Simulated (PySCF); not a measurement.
Gas-phase reaction: B(CH3)3 → BH3 + 2 H + C3H4 (allene)

Computed with PySCF and rigid-rotor harmonic-oscillator thermochemistry at 1 bar. † marks an energy on the PBE0/def2-TZVP geometry and frequencies; other levels use their own. 6-31G* has spherical d functions here. Open shells (unrestricted): H (multiplicity 2); the rest are closed-shell singlets. B3LYP is the form with VWN-RPA correlation. Methyl groups turn as free rotors in B(CH3)3. The harmonic model lacks anharmonicity and excited electronic states, which grow with temperature; levels with a mode under 35 cm⁻¹ are left out.

| level | ΔE electronic, kJ | ΔH°(298 K), kJ | ΔS°(298 K), J/K | ΔG°(1400 K), kJ |
|---|---|---|---|---|
| B3LYP/6-31G* | 889 | 824 | 343 | 313 |
| B3LYP/def2-TZVP† | 876 | 812 | 343 | 302 |
| M06-2X/def2-TZVP† | 895 | 830 | 343 | 321 |
| PBE/def2-TZVP† | 885 | 820 | 343 | 311 |
| PBE0/def2-QZVP† | 910 | 846 | 343 | 336 |
| PBE0/def2-SVP† | 925 | 861 | 343 | 351 |
| r2SCAN/def2-TZVP† | 910 | 845 | 343 | 336 |
| ωB97M-V/def2-TZVP† | 909 | 844 | 343 | 334 |
ΔH° is lowest at B3LYP/def2-TZVP† and highest at PBE0/def2-SVP†. No reference value is set beside these.
